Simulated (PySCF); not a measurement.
Gas-phase reaction: 2 SO2 + 2 F2 ⇌ 2 SOF2 + O2

Method: PySCF energies plus ideal-gas RRHO corrections (1 bar). The comparison is the NASA 1993 polynomial table, which mixes measured and estimated data. After a fit of one offset per element over all species, the range-separated, M06-2X, PBE0/def2-QZVP and CCSD(T)/def2-TZVPP enthalpies, where run, lie to one side of the table for SOF2 (-46 kJ/mol): a fault of the table's entry, another state or a shared error of the levels is possible; this was not checked at source. † marks an energy on the PBE0/def2-TZVP geometry and frequencies; other levels use their own. MP2 freezes the core. 6-31G* has spherical d functions here. Open shells (unrestricted): O2 (multiplicity 3); the rest are closed-shell singlets. For this reaction the table lies outside the span of B3LYP, CCSD(T), M06-2X, MP2, PBE0, r2SCAN, ωB97M-V, ωB97X-V in their largest bases here; which side is off was not settled. MP2 isn't extrapolated to the basis-set limit; its ΔH°(298 K) is -578.2 kJ in def2-SVP and -600.6 kJ in def2-TZVPP. The harmonic model lacks anharmonicity and excited electronic states, which grow with temperature; levels with a mode under 35 cm⁻¹ are left out. The table's entry may be an old estimate for SOF2 (not checked at source).

```tsv
level	ΔH°(298 K), kJ	minus table	ΔG°(1000 K), kJ
table	-494.2	-	-358.8
HF/6-31G*	-764.5	-270.3	-628.8
HF/def2-TZVP†	-768.3	-274.1	-636.1
MP2/def2-SVP†	-578.2	-84.0	-446.0
PBE0/def2-QZVP†	-658.9	-164.7	-526.6
PBE0/def2-SVP†	-650.2	-156.0	-518.0
PBE0/def2-TZVP	-655.8	-161.6	-523.6
LDA/def2-TZVP†	-672.3	-178.1	-540.1
```
